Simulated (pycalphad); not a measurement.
Computed with pycalphad from the COST 507 light-alloy database (1999), at 1 atm. The data set is of 1999 and partly superseded. Amounts are mole fractions of atoms.

Q: Give the equilibrium state of Cu-16.8Y (at.%) at 827 °C.

A: 
```
T = 1100.00 K, P = 101325 Pa, N = 1 mol of atoms
G = -69010 J/mol, H = 7008 J/mol, S = 69.11 J/(mol K)  (SER reference)
chemical potentials (J/mol): Cu -54624, Y -140250
phase             fraction      x(Cu)       x(Y)
CU6Y                0.6165     0.8519     0.1481
CU4Y                0.3835     0.8000     0.2000
```

Database names, with the compositions (at.%) that they take in these runs: CU6Y: Cu 84 Y 15; CU4Y: Cu 80 Y 20.
